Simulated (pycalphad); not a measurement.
# Phase fractions of Al-1.701Zn-0.2032Mg-26.86Cu (wt.%)

CALPHAD calculation (pycalphad, COST 507 light-alloy database (1999)), 1 atm. These are 1990s assessments: newer ones move some temperatures and phases. Not assessed as a whole: an extrapolation from subsystems, which can miss ternary compounds. Phase fractions are per mole of atoms. Diffusion is slow at the low end, where real alloys seldom reach equilibrium.

```json
[
 {"T (K)": "860", "LIQUID": "1.000", "FCC_A1": "-", "ALCU_THETA": "-", "LAVES_C14": "-"},
 {"T (K)": "820", "LIQUID": "0.764", "FCC_A1": "0.236", "ALCU_THETA": "-", "LAVES_C14": "-"},
 {"T (K)": "780", "LIQUID": "-", "FCC_A1": "0.612", "ALCU_THETA": "0.388", "LAVES_C14": "-"},
 {"T (K)": "740", "LIQUID": "-", "FCC_A1": "0.604", "ALCU_THETA": "0.396", "LAVES_C14": "-"},
 {"T (K)": "700", "LIQUID": "-", "FCC_A1": "0.599", "ALCU_THETA": "0.401", "LAVES_C14": "-"},
 {"T (K)": "660", "LIQUID": "-", "FCC_A1": "0.596", "ALCU_THETA": "0.404", "LAVES_C14": "-"},
 {"T (K)": "620", "LIQUID": "-", "FCC_A1": "0.594", "ALCU_THETA": "0.406", "LAVES_C14": "-"},
 {"T (K)": "580", "LIQUID": "-", "FCC_A1": "0.592", "ALCU_THETA": "0.408", "LAVES_C14": "-"},
 {"T (K)": "540", "LIQUID": "-", "FCC_A1": "0.591", "ALCU_THETA": "0.409", "LAVES_C14": "-"},
 {"T (K)": "500", "LIQUID": "-", "FCC_A1": "0.587", "ALCU_THETA": "0.409", "LAVES_C14": "0.004"},
 {"T (K)": "460", "LIQUID": "-", "FCC_A1": "0.585", "ALCU_THETA": "0.409", "LAVES_C14": "0.007"},
 {"T (K)": "420", "LIQUID": "-", "FCC_A1": "0.583", "ALCU_THETA": "0.409", "LAVES_C14": "0.008"},
 {"T (K)": "380", "LIQUID": "-", "FCC_A1": "0.583", "ALCU_THETA": "0.409", "LAVES_C14": "0.008"}
]
```

Database names, with the compositions (at.%) that they take in these runs: ALCU_THETA: Al 67 Cu 32; LAVES_C14: Zn 52-66 Mg 33 Al 0-9 Cu 0-6. FCC_A1 is fcc.
